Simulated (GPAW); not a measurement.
# Core-hole calculation of the N K edge in rock-salt (TiN)₁₋ₓ(ZrN)ₓ at x = 0.875, part 2 of 3

What does the N K edge look like in rock-salt (TiN)₁₋ₓ(ZrN)ₓ at x = 0.875?

GPAW 26.7.0; X-ray absorption from dipole matrix elements to empty bands, plane-wave PAW PBE.

So far. Step 3 (The field without a hole): The mesh shows no gap, so the system is treated as a metal and the core electron is put at the Fermi level (neutral cell).

## 5. Spectrum with XCH, N atom 2

The holes are 6.4 Å apart. In GPAW the data set carries the hole's charge, so charge=0 means a charged cell and charge=-1 a neutral one. The excited electron is kept in the cell, where it fills the lowest empty states and screens the hole. After the field has converged, empty bands are computed with the density fixed and the dipole matrix elements are summed.

The absorber has 1 Ti at 2.22 Å, 4 Zr at 2.27 Å and 1 Zr at 2.32 Å (distorted octahedral).

xas.py reads:

```python
import numpy as np
from ase import Atoms
from ase.parallel import parprint, paropen
from gpaw import GPAW, PW, FermiDirac, Mixer, MixerDif, setup_paths
from gpaw.test import gen
setup_paths.insert(0, '.')
gen('N', name='fch1s', xcname='PBE', corehole=(1, 0, 1), write_xml=True)
from gpaw.mpi import world
world.barrier()

atoms = Atoms('ZrNZrNTiNZrNZrNZrNZrNZrN',
    cell=[[0, 4.53575, 4.53575],
     [4.53575, 0, 4.53575],
     [4.53575, 4.53575, 0]],
    scaled_positions=[[0.000316, 0.000314, 0.0005287],
     [0.7552612, 0.2559214, 0.2451867],
     [0.0003065, 0.0005586, 0.5004747],
     [0.7500651, 0.2502046, 0.7503234],
     [0.9999406, 0.5012908, 0.0016609],
     [0.7553662, 0.7457143, 0.2452108],
     [0.0000946, 0.5006576, 0.5001196],
     [0.7553725, 0.7455267, 0.7555732],
     [0.5000352, 0.0006187, 0.0006976],
     [0.2452765, 0.2557301, 0.2452436],
     [0.5000865, 0.0002754, 0.4996406],
     [0.2446192, 0.2555559, 0.7556935],
     [0.5000705, 0.5005263, 0.0004622],
     [0.2504597, 0.7507773, 0.250591],
     [0.5000767, 0.501047, 0.5004211],
     [0.2452096, 0.7454652, 0.7554565]],
    pbc=True)
atoms.calc = calc = GPAW(legacy_gpaw=True, mode=PW(500, force_complex_dtype=True), xc='PBE', setups={1: 'fch1s'},
    kpts={'size': (4, 4, 4), 'gamma': True}, occupations=FermiDirac(0.1),
    charge=-1, mixer=Mixer(0.1, 5, 50), maxiter=150,
    convergence={'density': 0.0001, 'eigenstates': 1e-6}, txt='scf.txt')
energy = atoms.get_potential_energy() + calc.get_reference_energy()
ef = calc.get_fermi_level()
out = dict(energy=energy, fermi=ef, forces=atoms.get_forces().tolist())
parprint(f'all-electron energy {energy:.4f} eV, Fermi level {ef:.4f} eV')
ev = np.array([[calc.get_eigenvalues(k, s) for k in range(len(calc.get_ibz_k_points()))] for s in range(calc.get_number_of_spins())])
out['homo'], out['lumo'], out['counts'] = ev[ev < ef].max(), ev[ev > ef].min(), sorted(set((ev < ef).sum((0, 2)).tolist()))
out['filled'] = (ev[:, 0] < ef).sum(1).tolist()

from ase.units import Ha
from gpaw.xas import dipole_matrix_elements
nb = int(calc.get_number_of_electrons() / 2) + 137
top, nb = nb, nb + 8 + nb // 12
nscf = calc.fixed_density(kpts={'size': (6, 6, 6), 'gamma': True}, nbands=nb,
    convergence={'bands': top, 'eigenstates': 5e-3}, maxiter=60, txt='nscf.txt')
cell = atoms.cell.array
ops = [cell.T @ U.T @ np.linalg.inv(cell.T) for U in nscf.wfs.kd.symmetry.op_scc]
E = np.arange(-6, 30, 0.1)
fwhm = np.interp(E, [4, 25], [0.9, 3.5])
Y, X, zero, highest = 0, 0, 1e9, 1e9
for spin in range(nscf.get_number_of_spins()):
    wfs = nscf.wfs
    mine = wfs.bd.get_slice()  # this rank's bands
    A = dipole_matrix_elements(wfs.setups[1])
    eps = np.zeros((wfs.kd.nibzkpts, nb))
    d = np.zeros((3, A.shape[1], wfs.kd.nibzkpts, nb), complex)
    for kpt in wfs.kpt_u:
        if kpt.s == spin and 1 in kpt.P_ani:
            eps[kpt.k, mine] = kpt.eps_n * Ha
            d[:, :, kpt.k, mine] = (kpt.weight * wfs.nspins / 2) ** 0.5 * np.inner(A, kpt.P_ani[1])
    world.sum(eps)
    world.sum(d)
    T = np.einsum('amkn,bmkn->abkn', d, d.conj()).real
    T = sum(np.einsum('ai,ijkn,bj->abkn', R, T, R) for R in ops) / len(ops)
    empty = eps > ef
    zero, highest = min(zero, eps[empty].min()), min(highest, eps[:, top - 1].min())
    lines = [(eps, T, empty)] if spin == 0 else lines + [(eps, T, empty)]
for eps, T, empty in lines:
    f = np.einsum('aakn->akn', T).reshape(3, -1)
    x = eps.ravel() - zero
    w = np.interp(x, E, fwhm) / 2.35482
    g = np.exp(-0.5 * ((E[:, None] - x) / w) ** 2) / (w * (2 * np.pi) ** 0.5)
    Y = Y + (f * empty.ravel()) @ g.T
    X = X + (f * ~empty.ravel()) @ g.T
out.update(E=E.round(2).tolist(), xas=Y.tolist(), xes=X.tolist(), zero=zero, valid=highest - zero, nk=len(eps), nb=nb)
for i in range(0, len(E), 10):
    parprint(f'{E[i]:7.2f}', *(f'{v:10.3e}' for v in Y[:, i]))
import json
with paropen('out.json', 'w') as f:
    json.dump(out, f)
```

The run is started by

```sh
> OMP_NUM_THREADS=1 mpirun -n 4 gpaw python xas.py
```

Numbers of over 12 decimals in the logs are rounded to 6 here.

Output:

```text
Input parameters:
  charge: -1
  convergence: {density: 0.0001,
                eigenstates: 1e-06}
  kpts: {gamma: True,
         size: (4, 4, 4)}
  maxiter: 150
  mixer: {backend: pulay,
          beta: 0.1,
          method: separate,
          nmaxold: 5,
          weight: 50}
  mode: {ecut: 500.0,
         force_complex_dtype: True,
         name: pw}
  occupations: {fixmagmom: False,
                name: fermi-dirac,
                width: 0.1}
  setups: {1: fch1s}
  xc: PBE

Initialize ...

[... PAW data sets ...]

Reference energy: -719912.526344  # eV

Spin-paired calculation

[... convergence settings ...]
Symmetries present (total): 1
  [... symmetry matrices ...]

64 k-points: 4 x 4 x 4 Monkhorst-Pack grid + [1/8,1/8,1/8]
36 k-points in the irreducible part of the Brillouin zone
       k-points in crystal coordinates                weights
   0:     0.00000000    0.00000000    0.00000000          1/64
   1:     0.00000000    0.00000000    0.25000000          2/64
   2:     0.00000000    0.00000000    0.50000000          1/64
   3:     0.00000000    0.25000000   -0.25000000          2/64
   4:     0.00000000    0.25000000    0.00000000          2/64
   5:     0.00000000    0.25000000    0.25000000          2/64
   6:     0.00000000    0.25000000    0.50000000          2/64
   7:     0.00000000    0.50000000    0.00000000          1/64
   8:     0.00000000    0.50000000    0.25000000          2/64
   9:     0.00000000    0.50000000    0.50000000          1/64
          ...
  35:     0.50000000    0.50000000    0.50000000          1/64

Wave functions: Plane wave expansion
  Cutoff energy: 500.000 eV
  Number of coefficients (min, max): 4693, 4766
  Pulay-stress correction: 0.000000 eV/Ang^3 (de/decut=0.000000)
  Using FFTW library
  Wavefunction extrapolation:
    Improved wavefunction reuse through dual PAW basis

Occupation numbers: Fermi-Dirac:
  width: 0.1000  # eV

Eigensolver
   Davidson(niter=2)

Densities:
  Coarse grid: 35*35*35 grid
  Fine grid: 70*70*70 grid
  Total Charge: 0.000000

Density mixing:
  Method: separate
  Backend: pulay
  Linear mixing parameter: 0.1
  old densities: 5
  Width of damping distribution: 1.1
  Damping of long wavelength oscillations: 50

[... Hamiltonian set-up ...]
Number of atoms: 16
Number of atomic orbitals: 136
Number of bands in calculation: 87
Number of valence electrons: 137
Bands to converge: occupied

... initialized

Initializing position-dependent things.

Density initialized from atomic densities
Creating initial wave functions:
  87 bands from LCAO basis set

                             N
                Ti   N
                       N

                N     Zr   N
              Zr    N

                Zr    N
         Zr   N     Zr

              Zr
       Zr

Atomic positions and initial magnetic moments

Positions:
   0 Zr     0.003822    0.003831    0.002858    ( 0.0000,  0.0000,  0.0000)
   1 N      2.272901    4.537782    4.586471    ( 0.0000,  0.0000,  0.0000)
   2 Zr     2.272562    2.271418    0.003924    ( 0.0000,  0.0000,  0.0000)
   3 N      4.538145    6.805387    4.536973    ( 0.0000,  0.0000,  0.0000)
   4 Ti     2.281263    4.543014    6.809210    ( 0.0000,  0.0000,  0.0000)
   5 N      4.494589    4.538367    6.808526    ( 0.0000,  0.0000,  0.0000)
   6 Zr     4.539275    2.268847    2.271287    ( 0.0000,  0.0000,  0.0000)
[...]
13 N      4.541956    2.272641    4.541361    ( 0.0000,  0.0000,  0.0000)
  14 Zr     4.542409    4.538008    4.540847    ( 0.0000,  0.0000,  0.0000)
  15 N      6.807806    4.538771    4.493453    ( 0.0000,  0.0000,  0.0000)

Unit cell:
           periodic     x           y           z      points  spacing
  1. axis:    yes    0.000000    4.535750    4.535750    35     0.1496
  2. axis:    yes    4.535750    0.000000    4.535750    35     0.1496
  3. axis:    yes    4.535750    4.535750    0.000000    35     0.1496

  Lengths:   6.414519   6.414519   6.414519
  Angles:   60.000000  60.000000  60.000000

Effective grid spacing dv^(1/3) = 0.1633

iter:   1  -184.144720
iter:   2  -173.410480   -0.33  -0.98
iter:   3  -163.584121   +0.05  -1.10
iter:   4  -163.960447   -0.90  -1.47
iter:   5  -163.925508   -1.61  -1.50
iter:   6  -164.025306   -1.88  -1.56
iter:   7  -163.827420   -1.43  -1.76
iter:   8  -163.805869   -2.48  -2.38
iter:   9  -163.797882c  -2.52  -2.43
iter:  10  -163.804123c  -2.34  -2.61
iter:  11  -163.791476c  -3.52  -2.65
iter:  12  -163.786997c  -3.14  -2.79
iter:  13  -163.787077c  -4.10  -3.34
iter:  14  -163.787045c  -4.76  -3.45
iter:  15  -163.787071c  -5.22  -3.64
iter:  16  -163.787098c  -5.61  -3.77
iter:  17  -163.787088c  -6.37c -3.92
iter:  18  -163.787042c  -5.96  -3.98
iter:  19  -163.787050c  -7.02c -4.12c

Converged after 19 iterations.

Dipole moment: (-0.979630, -0.563157, -0.359085) |e|*Ang

Energy contributions relative to reference atoms: (reference = -719912.526344)

Kinetic:       +116.369601
Potential:     -126.734817
External:        +0.000000
XC:            -154.606869
Entropy (-ST):   -0.250640
Local:           +1.310355
SIC:             +0.000000
--------------------------
Free energy:   -163.912370
Extrapolated:  -163.787050

Showing only first 2 kpts
 Kpt  Band  Eigenvalues  Occupancy
  0    66     10.29483    2.00000
  0    67     12.52904    1.97862
  0    68     12.52955    1.97851
  0    69     12.52991    1.97843

  1    66     10.81811    2.00000
  1    67     12.86192    1.53664
  1    68     12.93404    1.23439
[...]
Fermi level: 12.98181

No gap
No difference between direct/indirect transitions

Forces in eV/Ang:
  0 Zr   -1.00503   -0.01257   -0.04890
  1 N    -0.00201    0.00755    0.14975
  2 Zr   -0.00073    0.99868   -0.05360
  3 N     0.02628    0.01006    0.04784
  4 Ti   -0.02713   -0.01060    1.11363
  5 N    -0.09354   -0.00236   -0.08078
  6 Zr    0.01738    0.02506    0.02096
[...]
13 N    -0.02274   -0.02449   -0.00800
 14 Zr    0.98684    0.00460   -0.07596
 15 N     0.01246   -0.00322   -0.01911
Scalar-relativistic atomic PBE calculation for N (Nitrogen, Z=7)
Core hole in 1s state (1s occupation: 1.0)
300 radial gridpoints.
|------------------------------------------------|
|------------------------------------------------|
[... the atom generator's iteration count ...]

Energy contributions:
-------------------------
Kinetic:      +38.893141
XC:            -4.740592
Potential:    -73.160590
-------------------------
Total:        -39.008042

state      eigenvalue         ekin         rmax
-----------------------------------------------
1s^1.0 :   -16.784323    23.680985        0.144
2s^2.0 :    -1.344151     3.188451        0.910
2p^3.0 :    -0.921356     2.945085        0.787
-----------------------------------------------
(units: Bohr and Hartree)

Generating PAW setup
Kinetic energy of the core from tauc = 23.696066
Cutoffs:
rc(s)=1.140
rc(p)=1.000
rc(d)=1.090
rc(vbar)=1.120
rc(comp)=1.090
rc(nct)=1.140

Kinetic energy of the core states: 23.680985
Charge: 1.0
Core electrons: 1.0
Valence electrons: 5.0
Pseudo-core charge: 0.003697
Shape function alpha=8.417
Pseudo-electron charge 4.916039
state    eigenvalue         norm
--------------------------------
2s(2) :    -1.344151     1.101188
*s    :    -0.344151
2p(3) :    -0.921356     0.903322
*p    :     0.078644
*d    :     0.000000
--------------------------------

Diagonalizing with gridspacing h=0.050

state   all-electron     PAW
-------------------------------
2s:      -1.344151    -1.345632
2p:      -0.921356    -0.925433
*d:                   -0.065555
*f:                   -0.013847
-------------------------------
all-electron energy -720076.3134 eV, Fermi level 12.9818 eV
[...]
27.00  1.591e-04  1.591e-04  1.493e-04
  28.00  1.211e-04  1.212e-04  1.149e-04
  29.00  8.026e-05  8.031e-05  8.011e-05
```

It took 17 min on 4 MPI ranks of Arm Neoverse V1, shared host; peak memory 1.2 GiB.

The N K spectrum, N atom 2, excited-electron core hole (neutral cell) (energy from the lowest empty level; intensity scaled to a mean of 1 over the first 20 eV):

| E (eV) | isotropic | ε ∥ x | ε ∥ z |
| --- | --- | --- | --- |
| -2.00 | 0.00 | 0.00 | 0.00 |
| -1.25 | 0.00 | 0.00 | 0.00 |
| -0.50 | 0.15 | 0.15 | 0.13 |
| 0.25 | 1.01 | 1.11 | 0.83 |
| 1.00 | 1.36 | 1.39 | 1.31 |
| 1.75 | 1.84 | 1.29 | 2.95 |
| 2.50 | 1.96 | 1.43 | 3.03 |
| 3.25 | 1.59 | 1.55 | 1.68 |
| 4.00 | 1.06 | 1.10 | 0.98 |
| 4.75 | 1.34 | 1.35 | 1.31 |
| 5.50 | 1.51 | 1.46 | 1.63 |
| 6.25 | 1.68 | 1.89 | 1.25 |
| 7.00 | 1.67 | 2.22 | 0.58 |
| 7.75 | 1.30 | 1.63 | 0.63 |
| 8.50 | 1.13 | 1.16 | 1.06 |
| 9.25 | 0.97 | 0.85 | 1.21 |
| 10.00 | 0.81 | 0.67 | 1.08 |
| 10.75 | 1.00 | 0.87 | 1.25 |
| 11.50 | 1.28 | 1.26 | 1.33 |
| 12.25 | 1.14 | 1.21 | 1.01 |
| 13.00 | 0.73 | 0.75 | 0.71 |
| 13.75 | 0.47 | 0.43 | 0.56 |
| 14.50 | 0.42 | 0.36 | 0.53 |
| 15.25 | 0.44 | 0.40 | 0.53 |
| 16.00 | 0.41 | 0.40 | 0.44 |
| 16.75 | 0.33 | 0.33 | 0.32 |
| 17.50 | 0.27 | 0.27 | 0.28 |
| 18.25 | 0.30 | 0.29 | 0.32 |
| 19.00 | 0.37 | 0.36 | 0.38 |
| 19.75 | 0.43 | 0.42 | 0.44 |
| 20.50 | 0.49 | 0.48 | 0.51 |
| 21.25 | 0.59 | 0.57 | 0.62 |
| 22.00 | 0.74 | 0.72 | 0.78 |
| 22.75 | 0.92 | 0.91 | 0.94 |
| 23.50 | 1.08 | 1.08 | 1.06 |
| 24.25 | 1.23 | 1.25 | 1.18 |
| 25.00 | 1.38 | 1.40 | 1.32 |
| 25.75 | 1.49 | 1.52 | 1.43 |
| 26.50 | 1.48 | 1.51 | 1.42 |
| 27.25 | 1.32 | 1.35 | 1.26 |
| 28.00 | 1.06 | 1.08 | 1.02 |
| 28.75 | 0.79 | 0.80 | 0.78 |
| 29.50 | 0.59 | 0.58 | 0.60 |

Main maxima below 24 eV (height): 2.2 eV (2.03), 6.7 eV (1.71) and 11.7 eV (1.29). A K edge sees empty p states; the first features are N p mixed into the empty d states of the Ti and Zr neighbours, and the broad ones above probably into the cations' higher empty bands.

The total-energy difference is 405.33 eV. One term is added: -7.82 eV, since the hole is spin-paired here and a spin-polarised one costs that much less in the free atom (computed apart). The photon energy is then 397.51 eV. The functional leaves an error of a few eV in such absolute values.

## 6. Reference energy of the cell

The absorbing element, whose data set is made anew, changes for the next run, so it gets a reference energy of its own.

scf.py reads:

```python
import numpy as np
from ase import Atoms
from ase.parallel import parprint, paropen
from gpaw import GPAW, PW, FermiDirac, Mixer, MixerDif, setup_paths
from gpaw.test import gen
setup_paths.insert(0, '.')
gen('Ti', name='nch1s', xcname='PBE', corehole=(1, 0, 0), write_xml=True)
from gpaw.mpi import world
world.barrier()

atoms = Atoms('ZrNZrNTiNZrNZrNZrNZrNZrN',
    cell=[[0, 4.53575, 4.53575],
     [4.53575, 0, 4.53575],
     [4.53575, 4.53575, 0]],
    scaled_positions=[[0.000316, 0.000314, 0.0005287],
     [0.7552612, 0.2559214, 0.2451867],
     [0.0003065, 0.0005586, 0.5004747],
     [0.7500651, 0.2502046, 0.7503234],
     [0.9999406, 0.5012908, 0.0016609],
     [0.7553662, 0.7457143, 0.2452108],
     [0.0000946, 0.5006576, 0.5001196],
     [0.7553725, 0.7455267, 0.7555732],
     [0.5000352, 0.0006187, 0.0006976],
     [0.2452765, 0.2557301, 0.2452436],
     [0.5000865, 0.0002754, 0.4996406],
     [0.2446192, 0.2555559, 0.7556935],
     [0.5000705, 0.5005263, 0.0004622],
     [0.2504597, 0.7507773, 0.250591],
     [0.5000767, 0.501047, 0.5004211],
     [0.2452096, 0.7454652, 0.7554565]],
    pbc=True)
atoms.calc = calc = GPAW(legacy_gpaw=True, mode=PW(500, force_complex_dtype=True), xc='PBE', setups={4: 'nch1s'},
    kpts={'size': (4, 4, 4), 'gamma': True}, occupations=FermiDirac(0.1),
    charge=0, mixer=Mixer(0.1, 5, 50), maxiter=150,
    convergence={'density': 0.0001, 'eigenstates': 1e-6}, txt='scf.txt')
energy = atoms.get_potential_energy() + calc.get_reference_energy()
ef = calc.get_fermi_level()
out = dict(energy=energy, fermi=ef, forces=atoms.get_forces().tolist())
parprint(f'all-electron energy {energy:.4f} eV, Fermi level {ef:.4f} eV')
ev = np.array([[calc.get_eigenvalues(k, s) for k in range(len(calc.get_ibz_k_points()))] for s in range(calc.get_number_of_spins())])
out['homo'], out['lumo'], out['counts'] = ev[ev < ef].max(), ev[ev > ef].min(), sorted(set((ev < ef).sum((0, 2)).tolist()))
out['filled'] = (ev[:, 0] < ef).sum(1).tolist()
import json
with paropen('out.json', 'w') as f:
    json.dump(out, f)
```

The run is started by

```sh
> OMP_NUM_THREADS=1 mpirun -n 4 gpaw python scf.py
```

Output:

```text
Input parameters:
  convergence: {density: 0.0001,
                eigenstates: 1e-06}
  kpts: {gamma: True,
         size: (4, 4, 4)}
  maxiter: 150
  mixer: {backend: pulay,
          beta: 0.1,
          method: separate,
          nmaxold: 5,
          weight: 50}
  mode: {ecut: 500.0,
         force_complex_dtype: True,
         name: pw}
  occupations: {fixmagmom: False,
                name: fermi-dirac,
[...]
4s(2) :    -0.164137     0.992018
3p(6) :    -1.428160     0.433832
4p(0) :    -0.053893     0.982293
3d(2) :    -0.156485     0.588344
*d    :     0.843515
--------------------------------

Diagonalizing with gridspacing h=0.050

state   all-electron     PAW
-------------------------------
3s:      -2.301366    -2.301666
3p:      -1.428160    -1.428851
3d:      -0.156485    -0.156983
*f:                    0.063889
-------------------------------
all-electron energy -720481.6442 eV, Fermi level 12.9301 eV
[key lines of the parts left out:]
Converged after 17 iterations.
Dipole moment: (-0.727662, -0.564155, -0.363034) |e|*Ang
Free energy:   -148.991886
Fermi level: 12.93006
```

It took 3 min on 4 MPI ranks; peak memory 0.43 GiB.

Reference energy: -720481.644 eV with the cores included.

(Continued in part 3 of 3.)

[Banner, clock and machine lines of the logs are left out without a mark of their own.]

[Logs are printed without paths, hosts, clocks, repeated set-up lines and the standing remarks that a program may print on its own settings, such as how far it seeks lower states.]

[Hosts, paths, dates, database ids (printed as entryN), source tags and the programs' standing remarks are cut or masked in the printed files.]

[Lists of maxima count a maximum above −3 eV only where it reaches 4 % of the highest in the window and stands out from its surroundings by 2 % of it (1.5 % where it reaches 55 %); shoulders and weaker maxima are passed over, and of the rest the first, up to two pre-edge ones and the few strongest are named.]
